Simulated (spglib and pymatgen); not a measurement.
## Cs2ZrF6: a form to analyse

A powder of Cs2ZrF6 is trigonal.

Simulated powder pattern, Co Kα, λ = 1.79026 Å (kinematic, ideal powder, no thermal factors, no anomalous dispersion; the 18 strongest lines at most, above 1 %, up to 2θ = 90°):

```csv
2θ (°),I/Imax (%)
28.05,100
32.55,63
37.76,4.0
42.31,5.2
43.49,65
46.59,23
55.36,27
57.99,18
58.08,12
65.55,2.0
68.10,19
68.18,15
75.12,13
75.27,14
78.20,4.0
83.62,3.4
84.43,8.7
86.63,9.0
```

Q: What lattice and cell parameters give these lines?

A: Centring P, a = b = 6.388 Å, c = 4.961 Å, α = β = 90.00°, γ = 120.00°. Lines: 28.05° (1 0 -1 1)+(0 1 -1 1), 32.55° (1 1 -2 0), 37.76° (2 0 -2 0), 42.31° (0002), 43.49° (0 2 -2 1)+(2 0 -2 1), 46.59° (0 1 -1 2)+(1 0 -1 2), 55.36° (2 1 -3 1)+(1 2 -3 1), 57.99° (2 0 -2 2)+(0 2 -2 2), 58.08° (3 0 -3 0), 65.55° (0003), 68.10° (1 2 -3 2)+(2 1 -3 2), 68.18° (2 2 -4 0), 75.12° (1 1 -2 3), 75.27° (1 3 -4 1)+(3 1 -4 1), 78.20° (2 0 -2 3)+(0 2 -2 3), 83.62° (2 2 -4 2), 84.43° (4 0 -4 1)+(0 4 -4 1), 86.63° (3 1 -4 2)+(1 3 -4 2). The structure behind the pattern has space group P-3m1 (No. 164); the lines alone need not fix it.

Structure: Materials Project mp-7903, relaxed with DFT. By spglib and pymatgen, symprec 0.01 Å.
